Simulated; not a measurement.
The lowest singlet and triplet of C2H2 (SMILES [C]=C); geometries from B3LYP-D3(BJ)/def2-TZVP, each state relaxed from the structure named, with no frequency check.
Singlet at the triplet's geometry (charge 0, multiplicity 1):
```xyz
4

C      0.8289    -0.0094     0.0001
C     -0.4801     0.0054     0.0000
H     -1.0358     0.9448    -0.0006
H     -1.0569    -0.9211     0.0004
```

```json
[
 {"level": "R-HF/cc-pVTZ", "gap E(singlet) − E(triplet), vertical, at the triplet's geometry (kJ/mol)": "-87.1", "cost": "-"},
 {"level": "U-HF/cc-pVTZ (spin-contaminated)", "gap E(singlet) − E(triplet), vertical, at the triplet's geometry (kJ/mol)": "-89.0", "cost": "-"},
 {"level": "U-r2SCAN/def2-TZVPP", "gap E(singlet) − E(triplet), vertical, at the triplet's geometry (kJ/mol)": "-153.2", "cost": "×2"},
 {"level": "R-wB97X-V/def2-TZVPP", "gap E(singlet) − E(triplet), vertical, at the triplet's geometry (kJ/mol)": "-208.6", "cost": "×3"},
 {"level": "U-wB97X-V/def2-TZVPP", "gap E(singlet) − E(triplet), vertical, at the triplet's geometry (kJ/mol)": "-208.6", "cost": "×4"},
 {"level": "R-B2PLYP/def2-TZVPP", "gap E(singlet) − E(triplet), vertical, at the triplet's geometry (kJ/mol)": "-197.5", "cost": "×0.7"},
 {"level": "U-B2PLYP/def2-TZVPP", "gap E(singlet) − E(triplet), vertical, at the triplet's geometry (kJ/mol)": "-197.5", "cost": "×1"},
 {"level": "U-SCS-MP2/cc-pVTZ (spin-contaminated)", "gap E(singlet) − E(triplet), vertical, at the triplet's geometry (kJ/mol)": "-225.7", "cost": "-"},
 {"level": "U-CCSD/cc-pVDZ (spin-contaminated)", "gap E(singlet) − E(triplet), vertical, at the triplet's geometry (kJ/mol)": "-175.9", "cost": "-"},
 {"level": "R-CCSD(T)/cc-pVTZ", "gap E(singlet) − E(triplet), vertical, at the triplet's geometry (kJ/mol)": "-192.0", "cost": "×2"},
 {"level": "SC-NEVPT2 on SA-CASSCF(4,4)/cc-pVDZ", "gap E(singlet) − E(triplet), vertical, at the triplet's geometry (kJ/mol)": "-182.5", "cost": "-"},
 {"level": "SC-NEVPT2 on SA-CASSCF(4,4)/cc-pVTZ", "gap E(singlet) − E(triplet), vertical, at the triplet's geometry (kJ/mol)": "-195.1", "cost": "-"},
 {"level": "FIC-NEVPT4(SD) on SA-CASSCF(4,4)/cc-pVTZ", "gap E(singlet) − E(triplet), vertical, at the triplet's geometry (kJ/mol)": "-192.8", "cost": "-"},
 {"level": "FIC-MRCISD+Q on SA-CASSCF(4,4)/cc-pVQZ", "gap E(singlet) − E(triplet), vertical, at the triplet's geometry (kJ/mol)": "-195.2", "cost": "-"}
]
```

The rows run from -225.7 (U-SCS-MP2/cc-pVTZ (spin-contaminated)) to -87.1 kJ/mol (R-HF/cc-pVTZ). The 3 U-functionals in def2-TZVPP without D3 or D4 span 55.4, from U-wB97X-V to U-r2SCAN.

A positive gap puts the triplet lower; no zero-point energy. R- takes a restricted singlet. U- takes an unrestricted singlet (broken symmetry where lower, unprojected). The triplet is unrestricted in single-reference levels. Active spaces average the two states.

Frozen-core correlation.

Doubts at one or more of the structures used: a restricted determinant that unrestricted orbitals would lower (R-HF/cc-pVTZ, R-CCSD(T)/cc-pVTZ); a spin-contaminated determinant (R-HF/cc-pVTZ, R-CCSD(T)/cc-pVTZ); T1 above 0.05 (U-CCSD/cc-pVDZ (spin-contaminated), R-CCSD(T)/cc-pVTZ).

Codes used: unnamed code (Gaussian basis) for Hartree–Fock, density functionals and correlated methods.

Costs are rough ratios of core time to R-PBE/def2-TZVPP (about 3 s over the structures, on one shared machine); a dash marks a level with no comparable run of its own.

The program is a first-principles code.
